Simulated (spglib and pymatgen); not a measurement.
# CeSiI in P-3m1

```cif
data_Ce2I2Si2
_chemical_formula_sum 'Ce2 Si2 I2'
_space_group_name_H-M_alt 'P-3m1'
_space_group_IT_number 164
_space_group_name_Hall '-P 3 2"'
_cell_length_a 4.19767
_cell_length_b 4.19767
_cell_length_c 12.16840
_cell_angle_alpha 90.000
_cell_angle_beta 90.000
_cell_angle_gamma 120.000
loop_
_atom_site_label
_atom_site_type_symbol
_atom_site_symmetry_multiplicity
_atom_site_Wyckoff_symbol
_atom_site_fract_x
_atom_site_fract_y
_atom_site_fract_z
_atom_site_occupancy
Ce1 Ce 2 c 0.00000 0.00000 0.16476 1
Si1 Si 2 d 0.66667 0.33333 0.00509 1
I1 I 2 d 0.33333 0.66667 0.34240 1
```

### Question
What layers does a cut along (100) meet, and what is the surface unit cell?

### Answer
Surface mesh 4.198 Å × 12.168 Å, angle 90.0°, area 51.08 Å². The stacking repeats (up to a lateral shift) every 3.635 Å. Layers (atoms within 0.1 Å grouped), per mesh:

| layer | height (Å) | atoms | gap to next (Å) |
|---|---|---|---|
| 1 | 0.00 | I Si | 1.21 |
| 2 | 1.21 | Ce2 | 1.21 |
| 3 | 2.42 | I Si | 1.21 |

Structure: Materials Project mp-29535, relaxed with DFT. Analysis: spglib and pymatgen, 0.01 Å.
